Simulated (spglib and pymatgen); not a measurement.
Space group C2/m (No. 12); a = 8.051 Å, b = 8.482 Å, c = 3.703 Å, α = γ = 90.00°, β = 105.05°

```
atom  site  symmetry       x       y       z
----  ----  --------  ------  ------  ------
Mg      2a       2/m  0.0000  0.0000  0.0000
H       8j         1  0.0905  0.3105  0.1489
Cl      4i         m  0.2268  0.0000  0.6175
O       4g         2  0.0000  0.2411  0.0000
```

Problem. Do the factor-group analysis of the Γ-point phonons.

Solution. Point group 2/m, 9 atoms in the primitive cell, 27 modes. Γ = 6Ag + 6Bg + 6Au + 9Bu. Acoustic: Au + 2Bu. IR active: 5Au + 7Bu. Raman active: 6Ag + 6Bg. Silent: none. (Labels as in phonopy's character tables, standard setting.)

Structure: Materials Project mp-24336, relaxed with DFT. (spglib and pymatgen; tolerance 0.01 Å.)
